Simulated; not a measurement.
Unnamed-code run on ZnS (P3m1, 4 atoms in the cell): self-consistent single point.

Method of the run: PBEsol, default PAW files made with PBE (plane waves; the unnamed code).

The change in words: lattice scaled by 0.98; basis.ecutwfc: 420 eV → 380 eV. Reference geometry:
```
ZnS
1.0
    1.90045    -3.29168     0.00000
    1.90045     3.29168     0.00000
    0.00000     0.00000     6.22870
Zn S
2 2
Direct
  0.66667   0.33333   0.50803
  0.33333   0.66667   0.00000
  0.66667   0.33333   0.87500
  0.33333   0.66667   0.37500
```

Reference input (self-consistent single point, DFT, PBEsol, plane waves, default PAW files made with PBE): basis.ecutwfc = 420 eV; kpoints.mp_grid.grid = 8 8 4; hamiltonian.xc = pbesol; hamiltonian.pseudopotentials = {kind: paw} (the program's default PAW files); scf.occupations.method = fermi_dirac; scf.occupations.width = 0.02 eV. This run's input differs from it in these lines:

Input for the unnamed code:
```diff
@@ -2,5 +2,5 @@
   lattice:
-    - [1.90045000, -3.29167600, 0.00000000]
-    - [1.90045000, 3.29167600, 0.00000000]
-    - [0.00000000, 0.00000000, 6.22870000]
+    - [1.86244100, -3.22584200, 0.00000000]
+    - [1.86244100, 3.22584200, 0.00000000]
+    - [0.00000000, 0.00000000, 6.10412600]
   atoms:
@@ -11,3 +11,3 @@
 basis:
-  ecutwfc: 420.0 eV
+  ecutwfc: 380.0 eV
 kpoints:
```

Log, with long lists cut:

```
SCF iter   1: F=—  HF=-8334.816339 eV  |F-HF|=—  |Δ(HF+E_count)|=         —  Δρ=5.70e-3  dr2=2.44e-2  ethr=1.77e-3  ⟨swp⟩=6.4  Hψ=3908  notcnv=0
all-band conjugate gradients solve this SCF's bands
preconditioner: auto → Resta (q_TF=auto, 2.423 Å⁻¹)
SCF iter   2: F=—  HF=-8334.810144 eV  |F-HF|=—  |Δ(HF+E_count)|=   6.19e-3  Δρ=2.09e-3  dr2=5.13e-3  ethr=6.77e-5  ⟨swp⟩=2.9  Hψ=1786  notcnv=0
   [... lines left out ...]
SCF iter   5: F=—  HF=-8334.808841 eV  |F-HF|=—  |Δ(HF+E_count)|=   1.60e-4  Δρ=8.49e-5  dr2=8.30e-6  ethr=2.73e-7  ⟨swp⟩=2.9  Hψ=1424  notcnv=0
SCF iter   6: F=—  HF=-8334.808846 eV  |F-HF|=—  |Δ(HF+E_count)|=   5.04e-6  Δρ=4.41e-5  dr2=1.08e-6  ethr=2.30e-8  ⟨swp⟩=2.0  Hψ=1400  notcnv=0
SCF iter   7: F=—  HF=-8334.808847 eV  |F-HF|=—  |Δ(HF+E_count)|=   6.66e-7  Δρ=3.03e-5  dr2=4.15e-7  ethr=2.99e-9  ⟨swp⟩=2.0  Hψ=1330  notcnv=0
SCF iter   8: F=-8334.808847 eV  HF=-8334.808847 eV  |F-HF|=5.04e-8  |Δ(HF+E_count)|=   1.77e-7  Δρ=7.65e-6  dr2=3.87e-8  ethr=2.78e-10  ⟨swp⟩=3.0  Hψ=3324  notcnv=0
SCF 1 converged in 8 iterations: F = -8334.808847 eV  dr2 = 3.87e-8
Free energy (F): -8334.808847 eV
Internal energy: -8334.808847 eV  (E = F + TS)
E sigma→0 (E₀):  -8334.808847 eV
Fermi energy:    7.893629 eV
--- Forces (eV/Å), atoms counted from 1 ---
  atom   1  Zn    -0.00000000     0.00000000    -0.44624041
  atom   2  Zn     0.00000000    -0.00000000     0.12516630
  atom   3  S      0.00000000     0.00000000     0.25578510
  atom   4  S      0.00000000    -0.00000000     0.06530122
--- Stress (GPa, compression-positive) ---
        3.639654      -0.000000       0.000000
        0.000000       3.639654       0.000000
        0.000000       0.000000       5.292148
  P = ⅓ Tr σ = 4.1905 GPa (41.905 kbar)
  The stress holds the Pulay correction. Without it, at fixed plane waves, as pw.x and ABINIT print it: P = 4.0205 GPa
```

The run converged in 8 iterations. Against the reference run the free energy goes up by 12.2 meV/atom, the pressure goes from -0.99 to 4.19 GPa, the largest force goes from 0.395 to 0.446 eV/Å and the gap on the mesh goes from 2.077 to 2.351 eV.

The starting cell has typed, rounded lattice constants, without a prior relaxation at this level. Its lattice was rescaled by up to half a per cent. One atom was moved a little off its site on purpose. For this run, on top of that: lattice scaled by 0.98. The unnamed code's pressure includes its estimate of the finite-basis (Pulay) stress. The cutoff lies below the one recommended for these files.
